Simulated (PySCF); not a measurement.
Gas-phase reaction: SiCl2 + HOCl = SiCl3OH

Energies from PySCF (xtb for GFN2), thermal terms from the rigid-rotor harmonic-oscillator model, ideal gas at 1 bar. † marks an energy on the PBE0/def2-TZVP geometry and frequencies; other levels use their own. CCSD(T) freezes the core. All species are closed-shell singlets. B3LYP is the form with VWN-RPA correlation. SiCl3OH: computed as isolated molecules; such fragments, hydroxides, amides, oligomers or adducts are transient or little studied in the gas. CCSD(T) isn't extrapolated to the basis-set limit; its ΔH°(298 K) is -567.7 kJ in def2-SVP and -583.9 kJ in def2-TZVPP. The harmonic model lacks anharmonicity and excited electronic states, which grow with temperature; levels with a mode under 35 cm⁻¹ are left out. Internal rotation in SiCl3OH is treated as a harmonic vibration of one conformer, which makes the entropy rough.

ΔH° and ΔS° at 298 K: B3LYP/def2-TZVP† -547 kJ, -166 J/K; BLYP/def2-TZVP† -508 kJ, -166 J/K; CCSD(T)/def2-TZVPP† -584 kJ, -166 J/K; GFN2-xTB -477 kJ, -160 J/K.

Problem. With the heat capacities included, give log10 K (1 bar) at 500, 800, 1000, 1400, 2500 K from B3LYP/def2-TZVP†, BLYP/def2-TZVP†, CCSD(T)/def2-TZVPP†, GFN2-xTB.

Solution. 
```
T (K)  B3LYP/def2-TZVP†  BLYP/def2-TZVP†  CCSD(T)/def2-TZVPP†  GFN2-xTB
-----  ----------------  ---------------  -------------------  --------
500                48.5             44.5                 52.4      41.5
800                27.3             24.7                 29.7      23.0
1000               20.3             18.2                 22.2      16.9
1400               12.3             10.8                 13.7      10.0
2500                3.7              2.9                  4.5       2.6
```
